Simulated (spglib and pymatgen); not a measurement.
Simulated powder pattern, Co Kα, λ = 1.79026 Å (kinematic, ideal powder, no thermal factors, no anomalous dispersion; the 14 strongest lines at most, above 1 %, up to 2θ = 90°):

| 2θ (°) | I/Imax (%) |
|---|---|
| 16.58 | 22 |
| 20.85 | 48 |
| 26.71 | 21 |
| 28.98 | 86 |
| 33.42 | 47 |
| 34.05 | 100 |
| 34.10 | 32 |
| 35.48 | 25 |
| 36.29 | 23 |
| 37.54 | 25 |
| 38.73 | 25 |
| 47.63 | 22 |
| 52.80 | 26 |
| 55.20 | 26 |

### Question
Which structure gives this pattern?
(A) Na3VH6O7, R3, hexagonal axes (No. 146), a = b = 8.5624 Å, c = 7.8195 Å, α = β = 90.00°, γ = 120.00°
(B) KVH4O7, P1 (No. 1), a = 6.5733 Å, b = 7.5121 Å, c = 7.9472 Å, α = 67.59°, β = 67.43°, γ = 83.87°
(C) LaH3(CO2)3, R3m, hexagonal axes (No. 160), a = b = 10.8606 Å, c = 4.1681 Å, α = β = 90.00°, γ = 120.00°
(D) La3VH3O8, P2₁/m (No. 11), a = 5.7454 Å, b = 10.7975 Å, c = 6.4091 Å, α = γ = 90.00°, β = 104.42°

### Answer
D, La3VH3O8, P2₁/m (No. 11), a = 5.7454 Å, b = 10.7975 Å, c = 6.4091 Å, α = γ = 90.00°, β = 104.42°

Other candidates: LaH3(CO2)3, DFT-relaxed, Materials Project mp-642729; KVH4O7, DFT-relaxed, Materials Project mp-1181165; Na3VH6O7, DFT-relaxed, Materials Project mp-643263.

Coordinates from mp-1194534 of the Materials Project (computed, not measured). By spglib and pymatgen, symprec 0.01 Å.
